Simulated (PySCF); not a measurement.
Gas-phase reaction: 2 BCl₂ + Cl₂ ⇌ 2 BCl₃

Method: PySCF energies plus ideal-gas RRHO corrections (1 bar). Table values come from the NASA 1993 polynomials. After a fit of one offset per element over all species, the range-separated, M06-2X, PBE0/def2-QZVP and CCSD(T)/def2-TZVPP enthalpies, where run, lie to one side of the table for BCl₂ (+48 kJ/mol): a fault of the table's entry, another state or a shared error of the levels is possible; this was not checked at source. † marks an energy on the PBE0/def2-TZVP geometry and frequencies. MP2 and CCSD(T) freeze the core. Open shells (unrestricted): BCl₂ (multiplicity 2); the rest are closed-shell singlets. B3LYP is the form with VWN-RPA correlation. For this reaction the table lies outside the span of B3LYP, CCSD(T), M06-2X, MP2, PBE0, r2SCAN, ωB97M-V, ωB97X-V in their largest bases here; which side is off was not settled. MP2 isn't extrapolated to the basis-set limit; its ΔH°(298 K) is -813.4 kJ in def2-SVP and -780.6 kJ in def2-TZVPP. CCSD(T) isn't extrapolated to the basis-set limit; its ΔH°(298 K) is -784.1 kJ in def2-SVP and -749.8 kJ in def2-TZVPP. The harmonic model lacks anharmonicity and excited electronic states, which grow with temperature; levels with a mode under 35 cm⁻¹ are left out. The table's entry may be an old estimate for BCl₂ (not checked at source).

log10 K (1 bar standard state):

```
T (K)  table  B3LYP/def2-TZVP†  CCSD(T)/def2-SVP†  M06-2X/def2-TZVP†  MP2/def2-SVP†
-----  -----  ----------------  -----------------  -----------------  -------------
500     57.7              64.7               72.3               67.4           75.4
1000    24.0              27.7               31.5               29.0           33.0
1200    18.4              21.5               24.7               22.7           26.0
1400    14.4              17.2               19.9               18.1           21.0
1600    11.4              13.9               16.3               14.7           17.2
```
Ten kJ in ΔG° is worth 1.04 decades in K at 500 K and 0.33 at 1600 K.
